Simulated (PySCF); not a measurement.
Gas-phase reaction: H2CSiH2 + 4 C4H6 (butadiene) → ethylsilane + 5 C3H4 (allene)

Method: PySCF energies plus ideal-gas RRHO corrections (1 bar). † marks an energy on the PBE0/def2-TZVP geometry and frequencies; other levels use their own. MP2 freezes the core. All species are closed-shell singlets. H2CSiH2: computed as isolated molecules; such fragments, hydroxides, amides, oligomers or adducts are transient or little studied in the gas. MP2 isn't extrapolated to the basis-set limit; its ΔH°(298 K) is 304.5 kJ in def2-SVP and 288.8 kJ in def2-TZVPP. The harmonic model lacks anharmonicity and excited electronic states, which grow with temperature; levels with a mode under 35 cm⁻¹ are left out. Internal rotation in C4H6 (butadiene), ethylsilane is treated as a harmonic vibration of one conformer, which makes the entropy rough.

ΔH° and ΔS° at 298 K: MP2/def2-TZVPP† 289 kJ, 159 J/K; PBE/def2-SVP 251 kJ, 162 J/K; PBE0/def2-QZVP† 247 kJ, 159 J/K; PBE0/def2-SVP† 267 kJ, 159 J/K.

### Question
With the heat capacities included, give log10 K (1 bar) at 500, 600, 1000, 1800, 2500 K from MP2/def2-TZVPP†, PBE/def2-SVP, PBE0/def2-QZVP†, PBE0/def2-SVP†.

### Answer
| T (K) | MP2/def2-TZVPP† | PBE/def2-SVP | PBE0/def2-QZVP† | PBE0/def2-SVP† |
|---|---|---|---|---|
| 500 | -21.8 | -17.7 | -17.4 | -19.5 |
| 600 | -16.7 | -13.2 | -13.0 | -14.8 |
| 1000 | -6.5 | -4.4 | -4.3 | -5.4 |
| 1800 | 0.2 | 1.4 | 1.4 | 0.8 |
| 2500 | 2.4 | 3.4 | 3.3 | 2.9 |
